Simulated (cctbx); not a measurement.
# A disordered crystal of nominal Cr3FeNi2O8

Cell a = 5.9260 Å, b = 5.9260 Å, c = 14.8320 Å, α = 90.00°, β = 90.00°, γ = 120.00°; space group R-3m (no. 166); nominal formula Cr3FeNi2O8.

The data are simulated with cctbx, not measured: Mo Kα, λ = 0.71073 Å, to d = 0.7 Å, 95 % of the full sphere, strongest reflection 5000 counts, noise from counting, a 6 % proportional error and a noise floor of 15 counts (s.d.); no absorption.

With every site full:

```text
Rint 0.085, 199 unique reflections to 0.70 A
cycle     R1     wR2    GooF  max shift (A)
   1  0.0609  0.1338   2.779   0.00463
   2  0.0212  0.0491   1.020   0.00001
final R1 0.0212 wR2 0.0491 GooF 1.020  parameters 18  data/parameter 11.1
atom        x        y        z      Ueq    occ   su(xyz)  su(Uiso or U11)
Ni1    0.66667  0.33333  0.70680   0.0136  1.000  0.00010  0.0003
Fe1    0.00000  0.00000  0.00000   0.0180  1.000  0.00000  0.0006
Cr2    0.16667  0.33333  0.83333   0.0168  1.000  0.00000  0.0004
O1     0.85409  0.70818  0.91105   0.0213  1.000  0.00078  0.0012
O2     0.00000  0.00000  0.75896   0.0230  1.000  0.00049  0.0022
difference map: max 1.32 min -1.93 rms 0.33
Q1    0.1047  0.2093  0.7343   18    1.39  1.14 A from O2
Q2    0.0566  0.1132  0.9472   18    1.22  0.97 A from Fe1
Q3    0.1160  0.2320  0.0356   18    1.18  0.85 A from O1
Q4    0.0000  0.0000  0.2892    6    1.08  0.71 A from O2
Q5    0.0426  0.0852  0.8374   18    1.01  1.24 A from O2
Q6    0.0000  0.5000  0.0000    9    1.00  1.81 A from Ni1
```

With the occupancies of the suspect sites free, each still typed as its main element:

```text
Rint 0.085, 199 unique reflections to 0.70 A
cycle     R1     wR2    GooF  max shift (A)
   1  0.0594  0.1306   2.727   0.00036
   4  0.0203  0.0478   0.998   0.00011
final R1 0.0203 wR2 0.0477 GooF 0.997  parameters 20  data/parameter 9.9
atom        x        y        z      Ueq    occ   su(xyz)  su(Uiso or U11)
Ni1    0.66667  0.33333  0.70678   0.0134  1.000  0.00010  0.0003
Fe1    0.00000  0.00000  0.00000   0.0171  0.985  0.00000  0.0007
Cr2    0.16667  0.33333  0.83333   0.0174  1.019  0.00000  0.0004
O1     0.85416  0.70832  0.91101   0.0212  1.000  0.00077  0.0012
O2     0.00000  0.00000  0.75891   0.0222  1.000  0.00047  0.0021
su of occupancy Fe1: 0.011
su of occupancy Cr2: 0.009
difference map: max 1.40 min -1.96 rms 0.33
Q1    0.1041  0.2082  0.7340   18    1.47  1.13 A from O2
Q2    0.0000  0.0000  0.2858    6    1.28  0.66 A from O2
Q3    0.1150  0.2301  0.0365   18    1.13  0.84 A from O1
Q4    0.0440  0.0880  0.8380   18    1.07  1.26 A from O2
Q5    0.0000  0.5000  0.0000    9    1.07  1.81 A from Ni1
Q6    0.0000  0.0000  0.3756    6    1.05  0.03 A from Ni1
```

**Question.** What is the disorder?

X-rays count electrons. Fe1 refines to 0.985(0.011), or 25.6 electrons; the site truly holds 0.8 Fe and 0.2 Cr, 25.6 electrons, which is 0.985 of Fe; Cr2 refines to 1.019(0.009), or 24.5 electrons; the site truly holds 0.9333 Cr and 0.0667 Fe, 24.1 electrons, which is 1.006 of Cr. All are within 3 s.u. of full, so these data don't show the disorder. Occupancy correlates with U and the scale, and the two elements' form factors differ in shape, so the match is approximate.

Freeing them takes R1 from 0.0212 to 0.0203 and GooF from 1.02 to 1.00.

This is a model crystal, built by substitution and not relaxed, with assumed displacement parameters.

Measured cost of the runs behind these results (cctbx, Cr3FeNi2O8), all on 1 thread of Arm Neoverse V2, shared host:

| run | wall time |
| --- | --- |
| refinement (altered settings) | 0.39 s |
| refinement | 0.52 s |

[Middle refinement cycles are left out of these outputs.]

[Logs are printed without paths, hosts, clocks, repeated set-up lines and the standing remarks that a program may print on its own settings, such as how far it seeks lower states.]
